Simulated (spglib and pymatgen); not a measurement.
Simulated powder pattern, Cu Kα, λ = 1.54184 Å (kinematic, ideal powder, no thermal factors, no anomalous dispersion; the 14 strongest lines at most, above 1 %, up to 2θ = 90°):

```csv
2θ (°),I/Imax (%)
23.59,34
26.73,41
33.16,21
33.89,21
35.76,21
35.95,100
36.18,21
36.91,56
37.31,77
38.16,45
39.10,41
39.14,40
46.15,22
55.07,26
```

**Question.** Which structure gives this pattern?
A) Y6InCo2, Immm (No. 71), a = 9.5539 Å, b = 9.7192 Å, c = 10.0116 Å, α = β = γ = 90.00°
B) Sc4Co7Ge6, Im-3m (No. 229), a = b = c = 7.8544 Å, α = β = γ = 90.00°
C) Sc6InCo2, Immm (No. 71), a = 8.8864 Å, b = 8.8874 Å, c = 9.3023 Å, α = β = γ = 90.00°
D) Sc5(In2Co)2, Pbam (No. 55), a = 7.6123 Å, b = 17.3640 Å, c = 3.3355 Å, α = β = γ = 90.00°

**Answer.** D, Sc5(In2Co)2, Pbam (No. 55), a = 7.6123 Å, b = 17.3640 Å, c = 3.3355 Å, α = β = γ = 90.00°

Other candidates: Y6InCo2, DFT-relaxed, Materials Project mp-1207941; Sc6InCo2, DFT-relaxed, Materials Project mp-1209292; Sc4Co7Ge6, DFT-relaxed, Materials Project mp-1190179.

Coordinates from mp-1190710 of the Materials Project (computed, not measured). By spglib and pymatgen, symprec 0.01 Å.
